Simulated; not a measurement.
Gas-phase reaction in SMILES: ClB(Cl)[C]=C → ClB(Cl)C=[CH]

Wanted: isomerisation energy (electronic), in kcal/mol. Conventions: spin-orbit terms left out; 6-311+G** with 5d, 6d on Na to Ar; non-relativistic; dispersion terms only where a functional's name holds one; UHF or UKS for open shells. Ab initio and DFT rows: single points at B3LYP-D3(BJ) geometries.

| species | coefficient | E at B3LYP/6-311+G**, Eh | E at wB97M-V/def2-TZVPD, Eh |
|---|---|---|---|
| C=[C]B(Cl)Cl | -1 | -1022.75569 | -1022.64689 |
| [CH]=CB(Cl)Cl | +1 | -1022.73562 | -1022.62778 |

 1 Eh = 627.5095 kcal/mol.

Question: Work the quantity out at each level.

Answer: 
- B3LYP/6-311+G**: the sum of coefficient times E is 0.02007 Eh, or 12.59 kcal/mol. Result: 12.6 kcal/mol.
- wB97M-V/def2-TZVPD: the sum of coefficient times E is 0.01911 Eh, or 11.99 kcal/mol. Result: 12.0 kcal/mol.
